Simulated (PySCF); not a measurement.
Gas-phase reaction: Zn + F2 → ZnF2

Computed with PySCF and rigid-rotor harmonic-oscillator thermochemistry at 1 bar. † marks an energy on the PBE0/def2-TZVP geometry and frequencies; other levels use their own. CCSD(T) freezes the core. 6-31G* has spherical d functions here. All species are closed-shell singlets. B3LYP is the form with VWN-RPA correlation. Zn: all electrons, no relativistic terms. CCSD(T) isn't extrapolated to the basis-set limit; its ΔH°(298 K) is -607.3 kJ in def2-SVP and -623.6 kJ in def2-TZVPP. The harmonic model lacks anharmonicity and excited electronic states, which grow with temperature; levels with a mode under 35 cm⁻¹ are left out.

| level | ΔE electronic, kJ | ΔH°(298 K), kJ | ΔS°(298 K), J/K | ΔG°(600 K), kJ |
|---|---|---|---|---|
| B3LYP/6-31G* | -684 | -682 | -109 | -617 |
| B3LYP/def2-TZVP† | -601 | -599 | -110 | -534 |
| CCSD(T)/def2-SVP† | -608 | -607 | -110 | -542 |
| CCSD(T)/def2-TZVPP† | -625 | -624 | -110 | -558 |
| M06-2X/def2-TZVP† | -641 | -640 | -110 | -574 |
| PBE/def2-TZVP† | -590 | -589 | -110 | -523 |
| PBE0/def2-QZVP† | -642 | -641 | -110 | -576 |
| PBE0/def2-TZVP | -619 | -618 | -110 | -553 |
| LDA/def2-TZVP† | -631 | -630 | -110 | -564 |
| ωB97X-V/def2-TZVP† | -643 | -642 | -110 | -577 |
ΔH° is lowest at B3LYP/6-31G* and highest at PBE/def2-TZVP†. No reference value is set beside these.
